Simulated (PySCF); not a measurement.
Gas-phase reaction: 2 SnHCl + 2 H₂ = SnH₄ + SnH₂Cl₂

Method: PySCF energies (xtb for GFN2) plus ideal-gas RRHO corrections (1 bar). † marks an energy on the PBE0/def2-TZVP geometry and frequencies; other levels use their own. MP2 and CCSD(T) freeze the core. All species are closed-shell singlets. Sn: scalar-relativistic def2 core potential, no spin-orbit coupling. SnHCl, SnH₂Cl₂: computed as isolated molecules; such fragments, hydroxides, amides, oligomers or adducts are transient or little studied in the gas. MP2 isn't extrapolated to the basis-set limit. CCSD(T) isn't extrapolated to the basis-set limit.

| level | ΔH°(298 K), kJ |
|---|---|
| CCSD(T)/def2-SVP† | (withheld) |
| GFN2-xTB | (withheld) |
| MP2/def2-SVP† | -110 |
| MP2/def2-TZVPP† | -74 |
| PBE/def2-SVP | -59 |
| PBE0/def2-QZVP† | -78 |
| PBE0/def2-TZVP | -78 |
| r2SCAN/def2-TZVP† | (withheld) |
| LDA/def2-TZVP† | (withheld) |
| ωB97X-V/def2-TZVP† | -99 |

Task: What belongs in the gaps?

Result: 
- CCSD(T)/def2-SVP†, ΔH°(298 K), kJ: -94
- GFN2-xTB, ΔH°(298 K), kJ: 149
- r2SCAN/def2-TZVP†, ΔH°(298 K), kJ: -74
- LDA/def2-TZVP†, ΔH°(298 K), kJ: -124
